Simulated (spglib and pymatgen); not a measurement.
Bi: one structure

This cell was written in a non-standard basis with a shifted origin.

```yaml
crystal:
  lattice:
    - [-3.08090, -1.63723, 5.58660]
    - [1.43201, -6.34029, -1.06424]
    - [5.55961, 0.67267, 3.21368]
  atoms:
    - { symbol: Bi, position: [0.49999, 0.22455, 0.57189] }
    - { symbol: Bi, position: [0.93559, 0.78894, 0.06994] }
    - { symbol: Bi, position: [0.42367, 0.80087, 0.09959] }
    - { symbol: Bi, position: [0.43559, 0.28894, 0.06994] }
    - { symbol: Bi, position: [0.98806, 0.23647, 0.60154] }
    - { symbol: Bi, position: [0.99999, 0.72455, 0.57189] }
    - { symbol: Bi, position: [0.48806, 0.73647, 0.60154] }
    - { symbol: Bi, position: [0.92367, 0.30087, 0.09959] }
```

Q: Find the space group, the conventional cell and the occupied Wyckoff positions.

A: Monoclinic, point group 2/m, Pearson symbol mP4; the primitive cell holds 4 atoms. Sites, in one of the equivalent choices of origin:

Space group P2₁/m (No. 11); a = 4.656 Å, b = 4.659 Å, c = 6.457 Å, α = γ = 90.00°, β = 90.53°

```json
[
 {"atom": "Bi", "site": "2e", "symmetry": "m", "x": "0.8263", "y": "0.2500", "z": "0.2361"},
 {"atom": "Bi", "site": "2e", "symmetry": "m", "x": "0.3025", "y": "0.7500", "z": "0.2658"}
]
```

Coordinates from mp-567379 of the Materials Project (computed, not measured). (spglib and pymatgen; tolerance 0.01 Å.)
